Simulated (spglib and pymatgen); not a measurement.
**Sr$_{2}$Nb$_{2}$O$_{7}$: a form to analyse**

Space group Cmc2₁ (No. 36); a = 3.9920 Å, b = 27.0024 Å, c = 5.7656 Å, α = β = γ = 90.00°

| atom | site | symmetry | x | y | z |
|---|---|---|---|---|---|
| Sr | 4a | m.. | 0.0000 | 0.7077 | 0.0383 |
| Sr | 4a | m.. | 0.0000 | 0.5514 | 0.4709 |
| Nb | 4a | m.. | 0.0000 | 0.1618 | 0.5026 |
| Nb | 4a | m.. | 0.0000 | 0.0582 | 0.9711 |
| O | 4a | m.. | 0.0000 | 0.4517 | 0.4433 |
| O | 4a | m.. | 0.0000 | 0.0921 | 0.6633 |
| O | 4a | m.. | 0.0000 | 0.1998 | 0.7677 |
| O | 4a | m.. | 0.0000 | 0.2153 | 0.2908 |
| O | 4a | m.. | 0.0000 | 0.0082 | 0.2228 |
| O | 4a | m.. | 0.0000 | 0.1116 | 0.1726 |
| O | 4a | m.. | 0.0000 | 0.6506 | 0.4665 |

Q: With the formal charges Sr +2, Nb +5, O -2, give the electrostatic site potentials and the Ewald energy per formula unit.

A: Ewald energy -464.97 eV per Sr2Nb2O7 (-44862 kJ/mol). Potentials: Sr (4a at 0.000, 0.708, 0.038) -26.06 V, Sr (4a at 0.000, 0.551, 0.471) -16.32 V, Nb (4a at 0.000, 0.162, 0.503) -53.20 V, Nb (4a at 0.000, 0.058, 0.971) -47.63 V, O (4a at 0.000, 0.452, 0.443) 29.54 V, O (4a at 0.000, 0.092, 0.663) 27.56 V, O (4a at 0.000, 0.200, 0.768) 18.58 V, O (4a at 0.000, 0.215, 0.291) 17.52 V, O (4a at 0.000, 0.008, 0.223) 28.22 V, O (4a at 0.000, 0.112, 0.173) 25.23 V, O (4a at 0.000, 0.651, 0.467) 23.84 V (zero of potential: the cell average). This is the point-charge term alone, without repulsion, polarisation or covalency.

Structure: Materials Project mp-3870, relaxed with DFT. By spglib and pymatgen, symprec 0.01 Å.
